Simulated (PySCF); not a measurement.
Gas-phase reaction: H2S + 2 CH3CHO (ethanal) + 2 C2H6 → (CH3)2S + 2 C3H8O (1-propanol)

Method: PySCF energies plus ideal-gas RRHO corrections (1 bar). † marks an energy on the PBE0/def2-TZVP geometry and frequencies. All species are closed-shell singlets. B3LYP is the form with VWN-RPA correlation.

B3LYP/def2-TZVP† gives ΔH°(298 K) = 29 kJ.

Problem. What do r2SCAN/def2-TZVP†, PBE/def2-TZVP†, LDA/def2-TZVP† give?

Solution. r2SCAN/def2-TZVP†: -16 kJ; PBE/def2-TZVP†: -2 kJ; LDA/def2-TZVP†: -98 kJ. For scale, ΔH°(298 K) is 29 kJ at this level, -23 kJ at ωB97M-V/def2-TZVP†, and runs from -98 to 63 kJ over the 19 levels computed.
